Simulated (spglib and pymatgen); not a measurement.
CdHg$_{4}$Se$_{5}$ in I-4m2

Space group I-4m2 (No. 119); a = b = 4.4303 Å, c = 31.2981 Å, α = β = γ = 90.00°

```json
[
 {"atom": "Cd", "site": "2b", "symmetry": "-4m2", "x": "0.0000", "y": "0.0000", "z": "0.5000"},
 {"atom": "Hg", "site": "4e", "symmetry": "2mm.", "x": "0.0000", "y": "0.0000", "z": "0.0999"},
 {"atom": "Hg", "site": "4e", "symmetry": "2mm.", "x": "0.0000", "y": "0.0000", "z": "0.3000"},
 {"atom": "Se", "site": "2d", "symmetry": "-4m2", "x": "0.5000", "y": "0.0000", "z": "0.2500"},
 {"atom": "Se", "site": "4f", "symmetry": "2mm.", "x": "0.0000", "y": "0.5000", "z": "0.1500"},
 {"atom": "Se", "site": "4f", "symmetry": "2mm.", "x": "0.5000", "y": "0.0000", "z": "0.0493"}
]
```

All Se atoms are moved by 0.15 Å along [001], the rest is kept.

Q: What space group results, and how do the sites split?

A: Orthorhombic, point group mm2 (order 4, from 8), Pearson symbol oI20. (No energy is implied.) Sites in one of the equivalent settings:

Space group Imm2 (No. 44); a = b = 4.430 Å, c = 31.298 Å, α = β = γ = 90.00°

```tsv
atom	site	symmetry	x	y	z
Cd	2a	mm2	0.0000	0.0000	0.5000
Hg	2a	mm2	0.0000	0.0000	0.9001
Hg	2a	mm2	0.0000	0.0000	0.0999
Hg	2a	mm2	0.0000	0.0000	0.3000
Hg	2a	mm2	0.0000	0.0000	0.7000
Se	2b	mm2	0.5000	0.0000	0.2548
Se	2b	mm2	0.0000	0.5000	0.1548
Se	2b	mm2	0.0000	0.5000	0.3548
Se	2b	mm2	0.5000	0.0000	0.0541
Se	2b	mm2	0.5000	0.0000	0.4555
```

Coordinates from mp-1226731 of the Materials Project (computed, not measured). By spglib and pymatgen, symprec 0.01 Å.
